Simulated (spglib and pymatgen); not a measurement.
# YGePd₂ in Pnma

Space group Pnma (No. 62); a = 7.3887 Å, b = 7.0756 Å, c = 5.5786 Å, α = β = γ = 90.00°

```csv
atom,site,symmetry,x,y,z
Y,4c,.m.,0.0292,0.2500,0.6454
Ge,4c,.m.,0.3787,0.2500,0.3560
Pd,8d,1,0.1807,0.0519,0.0887
```

In the conventional cell, repeated periodically, the Y atom at (0.0292, 0.2500, 0.6454) of the first cell is replaced by Sc; no atom relaxes.

Problem. What space group results, and how do the sites split?

Solution. Monoclinic, point group m (order 2, from 8), Pearson symbol mP16. (No energy is implied.) Sites in one of the equivalent settings:

Space group Pm (No. 6); a = 5.579 Å, b = 7.076 Å, c = 7.389 Å, α = β = γ = 90.00°

```
atom  site  symmetry       x       y       z
----  ----  --------  ------  ------  ------
Y       1a         m  0.8546  0.0000  0.5292
Y       1b         m  0.1454  0.5000  0.4708
Sc      1b         m  0.3546  0.5000  0.9708
Y       1a         m  0.6454  0.0000  0.0292
Ge      1a         m  0.1440  0.0000  0.8787
Ge      1b         m  0.8560  0.5000  0.1213
Ge      1b         m  0.6440  0.5000  0.6213
Ge      1a         m  0.3560  0.0000  0.3787
Pd      2c         1  0.4113  0.1981  0.6807
Pd      2c         1  0.5887  0.3019  0.3193
Pd      2c         1  0.9113  0.3019  0.8193
Pd      2c         1  0.0887  0.1981  0.1807
```

Coordinates from mp-1207627 of the Materials Project (computed, not measured). Analysis: spglib and pymatgen, 0.01 Å.
